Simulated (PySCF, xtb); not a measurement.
FSi, SMILES F[Si] (connectivity only; charge and spin as stated), charge +1, multiplicity 1.

GFN2-xTB (xtb 6.7.1) at its own geometry gives an orbital gap of 4.49 eV.

Geometry optimised at B3LYP-D3(BJ)/def2-TZVPD.

Problem. What does PBE/def2-TZVPD in PySCF give? (The exact figures need the calculation; the answer reports its results.)

Solution. gap 5.71 eV (levels -16.58 and -10.87 eV).
